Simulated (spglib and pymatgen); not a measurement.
Space group I4₁/amd, origin choice 1 (No. 141); a = b = 4.217 Å, c = 13.555 Å, α = β = γ = 90.00°

| atom | site | symmetry | x | y | z |
|---|---|---|---|---|---|
| Yb | 4b | -4m2 | 0.0000 | 0.0000 | 0.5000 |
| Si | 8e | 2mm. | 0.0000 | 0.0000 | 0.0842 |

Q: Do the factor-group analysis of the Γ-point phonons.

A: Point group 4/mmm, 6 atoms in the primitive cell, 18 modes. Γ = A1g + 2B1g + 3Eg + 2A2u + B2u + 3Eu. Acoustic: A2u + Eu. IR active: A2u + 2Eu. Raman active: A1g + 2B1g + 3Eg. Silent: B2u. (Labels as in phonopy's character tables, standard setting.)

Structure: Materials Project mp-1077404, relaxed with DFT. (spglib and pymatgen; tolerance 0.01 Å.)
